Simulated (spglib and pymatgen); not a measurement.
**Li3Zn in I4/mmm**

```cif
data_Li6Zn2
_chemical_formula_sum 'Li6 Zn2'
_space_group_name_H-M_alt 'I4/mmm'
_space_group_IT_number 139
_space_group_name_Hall '-I 4 2'
_cell_length_a 4.28364
_cell_length_b 4.28364
_cell_length_c 6.96363
_cell_angle_alpha 90.000
_cell_angle_beta 90.000
_cell_angle_gamma 90.000
loop_
_atom_site_label
_atom_site_type_symbol
_atom_site_symmetry_multiplicity
_atom_site_Wyckoff_symbol
_atom_site_fract_x
_atom_site_fract_y
_atom_site_fract_z
_atom_site_occupancy
Li1 Li 4 d 0.00000 0.50000 0.25000 1
Li2 Li 2 b 0.00000 0.00000 0.50000 1
Zn1 Zn 2 a 0.00000 0.00000 0.00000 1
```

Question: Do the factor-group analysis of the Γ-point phonons.

Answer: Point group 4/mmm, 4 atoms in the primitive cell, 12 modes. Γ = B1g + Eg + 3A2u + 3Eu. Acoustic: A2u + Eu. IR active: 2A2u + 2Eu. Raman active: B1g + Eg. Silent: none. (Labels as in phonopy's character tables, standard setting.)

Coordinates from mp-976414 of the Materials Project (computed, not measured). Analysis: spglib and pymatgen, 0.01 Å.
